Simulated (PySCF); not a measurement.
Constitutional and geometric isomers with formula C2H2O2. Gas-phase values, no solvent. One relaxed conformer stands for each flexible species; it need not be the lowest. Strings in code marks are SMILES.

Calculation: B3LYP-D3(BJ)/def2-TZVP in PySCF 2.14.0. All candidates: neutral, multiplicity 1. B3LYP has the VWN-RPA correlation part, as in Gaussian. Delta-SCF ions had no search for a lower state. Excitations are Tamm–Dancoff values on a coarser integration grid. The basis has no diffuse functions, so Rydberg states are missing or too high.

| Property | Result |
|---|---|
| vertical ionisation energy (Delta-SCF) | 9.32 eV |
| HOMO | -6.53 eV |
| S1 excitation (TDA) | 3.04 eV |

Question: Identify which member has these values.
A. `O=C=CO`
B. `O=C1CO1`
C. `O=CC=O` (O–C–C–O torsion 180°)

Answer: A, `O=C=CO`. The others give `O=C1CO1`: 10.99 eV, -8.10 eV, 5.84 eV; `O=CC=O` (O–C–C–O torsion 180°): 10.40 eV, -7.65 eV, 2.61 eV
